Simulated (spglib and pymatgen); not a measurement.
Space group P-31c (No. 163); a = b = 6.450 Å, c = 13.989 Å, α = β = 90.00°, γ = 120.00°

| atom | site | symmetry | x | y | z |
|---|---|---|---|---|---|
| In | 2a | 3.2 | 0.0000 | 0.0000 | 0.2500 |
| Cu | 2d | 3.2 | 0.6667 | 0.3333 | 0.2500 |
| P | 4f | 3.. | 0.3333 | 0.6667 | 0.1689 |
| Se | 12i | 1 | 0.3501 | 0.0070 | 0.3727 |

The cell is strained by +2 % along [110]; perpendicular directions and fractional coordinates are kept.

Question: Give the symmetry of the changed crystal and its independent sites.

Answer: Monoclinic, point group 2/m (order 4, from 12), Pearson symbol mS40. Geometry alone; nothing is said of energy. Sites in one of the equivalent settings:

Space group C2/c (No. 15); a = 6.5790 Å, b = 11.1718 Å, c = 13.9889 Å, α = 90.00°, β = 90.00°, γ = 90.00°

```tsv
atom	site	symmetry	x	y	z
In	4e	2	0.0000	0.0000	0.2500
Cu	4e	2	0.0000	0.3333	0.2500
P	8f	1	0.0000	0.6667	0.1689
Se	8f	1	0.3466	0.0035	0.6273
Se	8f	1	0.1681	0.1750	0.3727
Se	8f	1	0.3215	0.3284	0.1273
```

Coordinates from mp-22449 of the Materials Project (computed, not measured). Worked out with spglib and pymatgen to 0.01 Å.
